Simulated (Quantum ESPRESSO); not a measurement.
Rb2LiTlF6, space group Fm-3m (No. 225):

```
LiRb2TlF6
1.0
    0.00000     4.34565     4.34565
    4.34565     0.00000     4.34565
    4.34565     4.34565     0.00000
Rb Li Tl F
2 1 1 6
Direct
  0.25000   0.25000   0.25000
  0.75000   0.75000   0.75000
  0.50000   0.50000   0.50000
  0.00000   0.00000   0.00000
  0.25371   0.25371   0.74629
  0.74629   0.74629   0.25371
  0.74629   0.25371   0.25371
  0.25371   0.74629   0.74629
  0.25371   0.74629   0.25371
  0.74629   0.25371   0.74629
```
The geometry is a computed Materials Project entry, not a measured one. It is Rb2LiTlF6 in Fm-3m; whether this form has been observed was not checked. Stability against distortions was not tested.

```json
[
 {"site": "Rb", "Wyckoff letter": "c", "site symmetry": "-43m"},
 {"site": "Li", "Wyckoff letter": "b", "site symmetry": "m-3m"},
 {"site": "Tl", "Wyckoff letter": "a", "site symmetry": "m-3m"},
 {"site": "F", "Wyckoff letter": "e", "site symmetry": "4mm"}
]
```

Cores are frozen. Against all-electron runs on small test molecules, this scheme's |Vzz| missed by −6 to +4 % (−29 % in KF) on F.

Problem. Where does symmetry force the field gradient to vanish or to be axial, and what does PBE PAW (JTH datasets; density from pw.x of a modified build of Quantum ESPRESSO, gradients reconstructed from it by a script) give?

Solution. 
```json
[
 {"site": "Rb", "by symmetry": "vanishes (cubic site)", "Vzz (a.u.)": "0", "η_Q": "–"},
 {"site": "Li", "by symmetry": "vanishes (cubic site)", "Vzz (a.u.)": "0", "η_Q": "–"},
 {"site": "Tl", "by symmetry": "vanishes (cubic site)", "Vzz (a.u.)": "0", "η_Q": "–"},
 {"site": "F", "by symmetry": "axial, η = 0 (an axis of order 3 or more)", "Vzz (a.u.)": "1.146", "η_Q": "0.00"}
]
```
